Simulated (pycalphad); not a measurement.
Source of the numbers: pycalphad with the COST 507 light-alloy database (1999); pressure 1 atm. The database dates from 1999; later assessments differ in places, in temperatures and in the compounds included. Amounts are mole fractions of atoms.

Question: Compare equilibrium and Scheil-Gulliver solidification of Al-16.1Zn (at.%).

Answer: Both start at the liquidus, 877 K. In full equilibrium the last liquid goes at 807 K (range 70 K), and at 780 K the alloy holds FCC_A1. With no diffusion in the solid (Scheil-Gulliver, steps of 2 K) the liquid lasts to an invariant point at 654 K (range 223 K), where the last 0.04 of it freezes; the solid then holds FCC_A1 0.97, HCP_ZN 0.03.

```csv
"last step ahead of the change, T (K)",liquid left there,liquid composition there (at.%),solids forming below it
877,1.00,16.1 Zn,FCC_A1
654,0.04,88.3 Zn,FCC_A1 + HCP_ZN
```
Solids once formed stay as they are in this model, so peritectic reactions do not proceed; the changes are located to one step.

FCC_A1 is fcc; HCP_ZN is hcp (Zn).
